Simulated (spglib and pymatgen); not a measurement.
**Hf$_{2}$S in P6₃/mmc**

Space group P6₃/mmc (No. 194); a = 3.374 Å, b = 3.374 Å, c = 11.717 Å, α = 90.00°, β = 90.00°, γ = 120.00°

```
atom  site  symmetry       x       y       z
----  ----  --------  ------  ------  ------
Hf      4f       3m.  0.3333  0.6667  0.1002
S       2b      -6m2  0.0000  0.0000  0.2500
```

**Question.** Do the factor-group analysis of the Γ-point phonons.

**Answer.** Point group 6/mmm, 6 atoms in the primitive cell, 18 modes. Γ = A1g + 2B1g + E1g + 2E2g + 2A2u + B2u + 2E1u + E2u. Acoustic: A2u + E1u. IR active: A2u + E1u. Raman active: A1g + E1g + 2E2g. Silent: 2B1g + B2u + E2u. (Labels as in phonopy's character tables, standard setting.)

Structure: Materials Project mp-10000, relaxed with DFT. (spglib and pymatgen; tolerance 0.01 Å.)
